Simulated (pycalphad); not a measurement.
# Effect of Mg content in Al-Mg

Source of the numbers: pycalphad with the COST 507 light-alloy database (1999); pressure 1 atm. The data set is of 1999 and partly superseded. Amounts are mole fractions of atoms.

### Question
One of these alloys has its liquidus at 723 K, its solidus at 723 K, and holds ALMG_EPS 0.79, ALMG_BETA 0.21 at 625 K. Which?
A) Al-84.9Mg (at.%)
B) Al-42.45Mg (at.%)
C) Al-21.22Mg (at.%)

### Answer
B, Al-42.45Mg (at.%). The others: Al-21.22Mg (at.%), liquidus 826, solidus 724; Al-84.9Mg (at.%), liquidus 834, solidus 709

Database names, with the compositions (at.%) that they take in these runs: ALMG_BETA: Al 61 Mg 39; ALMG_EPS: Al 57 Mg 43.
